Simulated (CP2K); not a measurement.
Two runs for the C K edge of borylcyclopropane. Run A: CP2K XAS_TDP, all-electron GAPW, PBEh(45%), aug-cc-pVDZ, TDA, no relativity. Run B differs in one setting.

First lines with a strength over 0.0015. A:

```
                               atom  energy (eV)  states  strength, one atom
        C2 (bonded to B, 2 C and H)       283.77       1              0.0103
                                          284.60       1              0.0027
                                          284.66       1              0.0336
                                          284.85       1              0.0022
                                          284.98       1              0.0078
C3 (bonded to 2 C and 2 H), 2 alike       282.84       1              0.0200
                                          284.35       1              0.0090
                                          284.73       1              0.0145
                                          285.16       1              0.0065
                                          285.49       1              0.0035
```

B:

```
                               atom  energy (eV)  states  strength, one atom
        C2 (bonded to B, 2 C and H)       289.45       1              0.0101
                                          290.28       1              0.0026
                                          290.35       1              0.0329
                                          290.53       1              0.0022
                                          290.66       1              0.0077
C3 (bonded to 2 C and 2 H), 2 alike       288.69       1              0.0196
                                          290.21       1              0.0088
                                          290.59       1              0.0142
                                          291.02       1              0.0064
                                          291.34       1              0.0035
```

Q: Which was it: scalar relativity switched on, the basis, the functional, GW2X switched on?

GW2X switched on. GW2X shifts an atom's lines together and keeps their spacings. Against PBEh(45%) in aug-cc-pVDZ, the leading lines move by +5.69 eV (C2, to 290.35) and +5.85 eV (C3, to 288.69).

Wall times in the study that this comes from, which may hold more runs than are used here (CP2K, core-level spectrum, PBEh(45%), all-electron, C3H7B, 11 atoms, basis aug-cc-pVDZ): 2 runs, 22 to 64 s each, on 2 threads of Arm Neoverse V1, shared host.

[Banner, clock and machine lines of the logs are left out without a mark of their own.]

[Logs are printed without paths, hosts, clocks, repeated set-up lines and the standing remarks that a program may print on its own settings, such as how far it seeks lower states.]

[Hosts, paths, dates, database ids (printed as entryN), source tags and the programs' standing remarks are cut or masked in the printed files.]
